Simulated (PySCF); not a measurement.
Gas-phase reaction: GeHCl + 2 Cl → GeHCl3

Energies from PySCF (xtb for GFN2), thermal terms from the rigid-rotor harmonic-oscillator model, ideal gas at 1 bar. † marks an energy on the PBE0/def2-TZVP geometry and frequencies; other levels use their own. MP2 freezes the core. Open shells (unrestricted): Cl (multiplicity 2); the rest are closed-shell singlets. GFN2 has no spin-polarisation term. Spin-orbit splitting is ignored; it lowers the true energy and changes the entropy of Cl. Ge: all electrons, no relativistic terms. GeHCl: computed as isolated molecules; such fragments, hydroxides, amides, oligomers or adducts are transient or little studied in the gas. MP2 isn't extrapolated to the basis-set limit.

M06-2X/def2-TZVP† gives ΔH°(298 K) = -681 kJ.

Question: What do PBE/def2-TZVP†, MP2/def2-TZVPP†, GFN2-xTB give?

Answer: PBE/def2-TZVP†: -659 kJ; MP2/def2-TZVPP†: -702 kJ; GFN2-xTB: -583 kJ. For scale, ΔH°(298 K) is -681 kJ at this level, -664 kJ at ωB97M-V/def2-TZVP†, and runs from -772 to -469 kJ over the 20 levels computed.
